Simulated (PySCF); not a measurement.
Gas-phase reaction: 2 AlHCl2 = 2 AlCl2 + H2

Computed with PySCF (xtb for GFN2) and rigid-rotor harmonic-oscillator thermochemistry at 1 bar. † marks an energy on the PBE0/def2-TZVP geometry and frequencies; other levels use their own. CCSD(T) freezes the core. 6-31G* has spherical d functions here. Open shells (unrestricted): AlCl2 (multiplicity 2); the rest are closed-shell singlets. GFN2 has no spin-polarisation term. B3LYP is the form with VWN-RPA correlation. AlHCl2: computed as isolated molecules; such fragments, hydroxides, amides, oligomers or adducts are transient or little studied in the gas. CCSD(T) isn't extrapolated to the basis-set limit; its ΔH°(298 K) is 279.4 kJ in def2-SVP and 269.8 kJ in def2-TZVPP. The harmonic model lacks anharmonicity and excited electronic states, which grow with temperature; levels with a mode under 35 cm⁻¹ are left out.

```csv
level,"ΔE electronic, kJ","ΔH°(298 K), kJ","ΔS°(298 K), J/K","ΔG°(1200 K), kJ"
B3LYP/def2-TZVP†,255,251,133,91
BLYP/def2-TZVP†,240,235,133,75
CCSD(T)/def2-TZVPP†,274,270,133,110
GFN2-xTB,408,401,136,237
HF/6-31G*,219,214,133,52
PBE0/def2-TZVP,251,247,133,86
r2SCAN/def2-TZVP†,245,240,133,80
ωB97X-V/def2-TZVP†,290,285,133,125
```
ΔH° is lowest at HF/6-31G* and highest at GFN2-xTB. No reference value is set beside these.
